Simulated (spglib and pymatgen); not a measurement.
Er₂Mn₁₂P₇: one structure

A powder of Er2Mn12P7 is hexagonal.

Simulated powder pattern, Cu Kα, λ = 1.54184 Å (kinematic, ideal powder, no thermal factors, no anomalous dispersion; the 18 strongest lines at most, above 1 %, up to 2θ = 90°):

| 2θ (°) | I/Imax (%) |
|---|---|
| 11.00 | 8.1 |
| 19.12 | 7.7 |
| 27.25 | 15 |
| 29.39 | 10 |
| 33.44 | 12 |
| 33.50 | 8.3 |
| 38.80 | 14 |
| 38.86 | 100 |
| 40.45 | 9.5 |
| 42.11 | 6.9 |
| 45.11 | 8.0 |
| 48.06 | 13 |
| 50.97 | 15 |
| 52.13 | 18 |
| 56.08 | 11 |
| 66.89 | 9.1 |
| 75.91 | 12 |
| 87.82 | 8.9 |

**Question.** Assign Miller indices and find the cell.

**Answer.** Centring P, a = 9.2835 Å, b = 9.2835 Å, c = 3.5831 Å, α = 90.00°, β = 90.00°, γ = 120.00°. Lines: 11.00° (1 0 -1 0), 19.12° (1 1 -2 0), 27.25° (1 0 -1 1), 29.39° (2 1 -3 0)+(1 2 -3 0), 33.44° (3 0 -3 0), 33.50° (2 0 -2 1), 38.80° (2 2 -4 0), 38.86° (2 1 -3 1)+(1 2 -3 1), 40.45° (1 3 -4 0)+(3 1 -4 0), 42.11° (3 0 -3 1), 45.11° (4 0 -4 0), 48.06° (3 1 -4 1)+(1 3 -4 1), 50.97° (0002), 52.13° (1 4 -5 0)+(4 1 -5 0), 56.08° (3 2 -5 1)+(2 3 -5 1), 66.89° (2 4 -6 1)+(4 2 -6 1), 75.91° (1 4 -5 2)+(4 1 -5 2), 87.82° (2 1 -3 3)+(1 2 -3 3). The structure behind the pattern has space group P-6 (No. 174); the lines alone need not fix it.

Structure: Materials Project mp-1191019, relaxed with DFT. Worked out with spglib and pymatgen to 0.01 Å.
